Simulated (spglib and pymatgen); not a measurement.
Space group P4/nmm, origin choice 1 (No. 129); a = b = 3.8373 Å, c = 8.2788 Å, α = β = γ = 90.00°

```csv
atom,site,symmetry,x,y,z
Ca,2c,4mm,0.0000,0.5000,0.1568
H,2a,-4m2,0.0000,0.0000,0.0000
Br,2c,4mm,0.5000,0.0000,0.3192
```

In the conventional cell, repeated periodically, the Ca atom at (0.0000, 0.5000, 0.1568) of the first cell is replaced by Sc; no atom relaxes.

What space group results, and how do the sites split?

Tetragonal, point group 4mm (order 8, from 16), Pearson symbol tP6. Geometry alone; nothing is said of energy. Sites in one of the equivalent settings:

Space group P4mm (No. 99); a = 3.8373 Å, b = 3.8373 Å, c = 8.2788 Å, α = 90.00°, β = 90.00°, γ = 90.00°

| atom | site | symmetry | x | y | z |
|---|---|---|---|---|---|
| Sc | 1a | 4mm | 0.0000 | 0.0000 | 0.1568 |
| Ca | 1b | 4mm | 0.5000 | 0.5000 | 0.8432 |
| H | 2c | 2mm. | 0.0000 | 0.5000 | 0.0000 |
| Br | 1a | 4mm | 0.0000 | 0.0000 | 0.6808 |
| Br | 1b | 4mm | 0.5000 | 0.5000 | 0.3192 |

Structure: Materials Project mp-24422, relaxed with DFT. By spglib and pymatgen, symprec 0.01 Å.
